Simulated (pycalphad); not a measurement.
Phase fractions of Cr-84.1Al-3.6Mg (at.%)

Source of the numbers: pycalphad with the COST 507 light-alloy database (1999); pressure 1 atm. These are 1990s assessments: newer ones move some temperatures and phases. The system is extrapolated from its subsystems; higher-order compounds may be missing. Amounts are mole fractions of atoms. Diffusion is slow at the low end, where real alloys seldom reach equilibrium.

| T (K) | LIQUID | AL9CR4_L | AL4CR | AL11CR2 | AL13CR2 | FCC_A1 | ALMG_BETA |
|---|---|---|---|---|---|---|---|
| 1350 | 1.000 | - | - | - | - | - | - |
| 1300 | 0.985 | 0.015 | - | - | - | - | - |
| 1250 | 0.591 | - | 0.409 | - | - | - | - |
| 1200 | 0.472 | - | 0.528 | - | - | - | - |
| 1150 | 0.375 | - | 0.438 | 0.187 | - | - | - |
| 1100 | 0.226 | - | 0.060 | 0.715 | - | - | - |
| 1050 | 0.203 | - | - | 0.797 | - | - | - |
| 1000 | 0.201 | - | - | 0.799 | - | - | - |
| 950 | 0.201 | - | - | 0.799 | - | - | - |
| 900 | 0.201 | - | - | 0.799 | - | - | - |
| 850 | 0.157 | - | - | 0.519 | 0.324 | - | - |
| 800 | 0.128 | - | - | 0.330 | 0.542 | - | - |
| 750 | 0.109 | - | - | 0.207 | 0.684 | - | - |
| 700 | - | - | - | 0.799 | - | 0.175 | 0.026 |
| 650 | - | - | - | 0.098 | 0.809 | - | 0.093 |
| 600 | - | - | - | 0.098 | 0.809 | - | 0.093 |
| 550 | - | - | - | 0.098 | 0.809 | - | 0.093 |
| 500 | - | - | - | 0.098 | 0.809 | - | 0.093 |
| 450 | - | - | - | 0.098 | 0.809 | - | 0.093 |
| 400 | - | - | - | 0.098 | 0.809 | - | 0.093 |
| 350 | - | - | - | 0.098 | 0.809 | - | 0.093 |

Database names, with the compositions (at.%) that they take in these runs: AL9CR4_L: Al 69 Cr 31; AL4CR: Al 80 Cr 20; AL11CR2: Al 85 Cr 15; AL13CR2: Al 87 Cr 13; ALMG_BETA: Al 61 Mg 39. FCC_A1 is fcc.
